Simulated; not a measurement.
# H-SiSi-Cl chair monolayer in a perpendicular field, part 3 of 3

Aim: how the H-SiSi-Cl chair monolayer screens a field along its normal, and what the field does to its bands. A positive field points along +c.

Plane-wave DFT, PBE-D3(BJ), built-in PAW (set soft_1); PAW set soft_1.

So far, gap on the k-mesh (eV): 1.87 in steps 2, 3 and 4.

**5. Atoms held, field -0.1 V/Å**

input.yaml

```yaml
crystal:
  lattice:
    - [3.8773436445, 0.0, 0.0]
    - [-1.9386718223, 3.3578780954, 0.0]
    - [0.0, 0.0, 22.3060957923]
  atoms:
    - { symbol: Cl, position: [0.6666666667, 0.3333333333, 0.4034771519] }
    - { symbol: Si, position: [0.6666666667, 0.3333333333, 0.4963207855] }
    - { symbol: Si, position: [0.3333333333, 0.6666666667, 0.529104921] }
    - { symbol: H, position: [0.3333333333, 0.6666666667, 0.5965228481] }
kpoints:
  mp_grid: { grid: [18, 18, 1] }
  band_path:
    path: [[0, 0, 0], [0.5, 0, 0], [0.33333333, 0.33333333, 0], [0, 0, 0]]
    npoints: 16
hamiltonian:
  xc: pbe
  dispersion: d3bj
  pseudopotentials: { kind: paw, paw: { folder: soft_1 } }
scf:
  occupations: { method: fermi_dirac, width: 0.02585 }
  convergence: { dr2_threshold: 1.0e-10 }
efield:
  axis: 3
  dipole_correction: true
  ramp_position: 0.9108
  ramp_width: 0.1466
  amplitude: -0.1
output:
  write_potential: true
  write_density: true
  volumetric_format: npy
```

Started as:

```bash
dft run input.yaml --threads 2 --pin off --max-ram 3072MiB --backend cpu --events-out ev --progress --plain --runs-dir out
```

Numbers of over 12 decimals in the logs are rounded to 6 here.

The program printed:

```text
[...]
Crystal: 4 atoms, lattice volume = 290.417 Å³
Basis set: ecut = 420 eV, 5727 PW (Γ)
Bands: 12, of which v1, the nominal top of the filled ones, is band 8 counted from 1 (7 counted from 0)
Symmetry: 6 space group operations
[...]
k-points: 37 of 324 (time reversal used)
[...]
--- Band table (eV; the first three rows and the last of 37) ---
  k-point 0: bands = [... 4 lower, -5.4539, -5.4539, -3.1325, -3.1325, -1.2658, 0.4838, 0.5796, 0.5796]
  k-point 1: bands = [... 4 lower, -5.5234, -5.4710, -3.4047, -3.1914, -1.0632, 0.4844, 0.6297, 0.7081]
  k-point 2: bands = [... 4 lower, -5.7262, -5.5202, -3.9523, -3.3435, -0.7591, 0.3789, 0.9345, 1.0643]
  k-point 36: bands = [... 4 lower, -7.0286, -6.9897, -5.4478, -5.3281, 0.4029, 1.2130, 2.0064, 3.4173]
[key lines of the parts left out:]
SCF converged after 12 iterations
Free energy (F): -2368.783911 eV
Fermi energy:    -2.204793 eV
Dipole field:    D = 0.028999 V/Å  (p = 0.046543 e·Å, saw-weighted, corrected)
```

It took 14 s on 2 threads of Arm Neoverse V1, shared host; peak memory 0.47 GiB.

The dipole is 0.0465 e·Å, -0.0335 e·Å from its value without field, and the gap 1.867 eV.

**6. Response, atoms held**

This step: plane-wave DFT, PBE-D3(BJ), built-in PAW (set soft_1); response to a field along the normal, atoms held; PAW set soft_1.

The dipoles give the slope, and the difference of two potentials shows where the field is screened.

Numbers from this step:

```
equivalent conductor thickness p/(ε₀AE) : 4.658 Å
distance between the outer atoms        : 4.306 Å
```

Table of dipole of the cell by applied field:

```
applied field (V/Å)  dipole of the cell (e·Å)
            -0.1000                    0.0465
             0.0000                    0.0801
             0.1000                     0.114
```

Local field over the applied field, running mean. From the potentials at -0.1 and 0.1 V/Å; running mean over 2.5 Å. Local field over applied field against z:

```
z (Å)  local field over applied field
  4.5                           1.000
  5.0                           0.999
  5.5                           0.998
  6.0                           0.990
  6.5                           0.967
  7.0                           0.901
  7.5                           0.769
  8.0                           0.605
  8.5                           0.445
  9.0                           0.315
  9.5                           0.235
 10.0                           0.186
 10.5                           0.145
 11.0                           0.138
 11.5                           0.147
 12.0                           0.160
 12.5                           0.249
 13.0                           0.413
 13.5                           0.571
 14.0                           0.711
 14.5                           0.841
 15.0                           0.933
 15.5                           0.976
 16.0                           0.992
 16.5                           0.998
 17.0                           0.999
 17.5                           1.000
 18.0                           1.000
```

Electrons, planar mean, per unit field. Induced electron density against z:

z (Å), induced electron density (e/Å³ per V/Å) and a bar from the least value:
```
     4.02    0.00000 #############
     4.46    0.00000 #############
     4.76    0.00000 #############
     5.20    0.00000 #############
     5.50    0.00001 #############
     5.95    0.00003 #############
     6.39    0.00010 #############
     6.69    0.00021 ##############
     7.14    0.00063 ################
     7.44    0.00124 ##################
     7.88    0.00289 #########################
     8.33    0.00401 ##############################
     8.63    0.00280 #########################
     9.07    0.00007 #############
     9.37    0.00000 #############
     9.81   -0.00104 ########
    10.26   -0.00082 #########
    10.56    0.00105 #################
    11.00    0.00309 ##########################
    11.30    0.00140 ###################
    11.75   -0.00241 ###
    12.05   -0.00265 ##
    12.49   -0.00047 ###########
    12.94   -0.00083 #########
    13.23   -0.00245 ##
    13.68   -0.00301 
    13.98   -0.00219 ####
    14.42   -0.00104 ########
    14.87   -0.00042 ###########
    15.17   -0.00022 ############
    15.61   -0.00008 #############
    15.91   -0.00004 #############
    16.36   -0.00001 #############
    16.80    0.00000 #############
    17.10    0.00000 #############
    17.55    0.00000 #############
    17.84    0.00000 #############
    18.29    0.00000 #############
```

The smaller of the gaps on the path and on the k-mesh, counted as 0 under 0.03 eV. The gap by applied field:

```
applied field (V/Å)  gap (eV)
            -0.1000      1.87
             0.0000      1.87
             0.1000      1.87
```

By hand: between -0.1 and 0.1 V/Å the dipole changes by 0.06704 e·Å, a slope of 0.3352 e·Å²/V. A perfect conductor of thickness t has p = ε₀AEt, so t = 180.95 × 0.3352 / 13.020 = 4.66 Å (e/ε₀ = 180.95 V·Å, A in Å²).

The induced dipole is that of a conductor 4.66 Å thick.

**7. Outcome**

* gap without field: 1.87 eV
* ionisation energy, upper face: 4.89 eV
* electron affinity, upper face: 3.02 eV
* step between the vacuum levels: -1.11 eV
* equivalent conductor thickness, atoms held: 4.66 Å

The induced dipole equals that of a perfect conductor 4.66 Å thick, while the outer atoms lie 4.31 Å apart; an out-of-plane ε follows only once a thickness t is chosen, by 1 − 1/ε = 4.66 Å / t. The two faces differ: the vacuum level above lies 1.11 eV lower than the one below. The gap stays within 0.01 eV of 1.87 eV over the fields run, up to 0.1 V/Å in size. Semilocal functionals give gaps that are too small, and excitons are not included.

[Logs are printed without paths, hosts, clocks, repeated set-up lines and the standing remarks that a program may print on its own settings, such as how far it seeks lower states.]

[Hosts, paths, dates, database ids (printed as entryN), source tags and the programs' standing remarks are cut or masked in the printed files.]

[Maps of the electrostatic potential energy from the program leave out the sawtooth potential of an applied field or a dipole correction, so their vacuum need not be flat; planar profiles and work functions include it.]
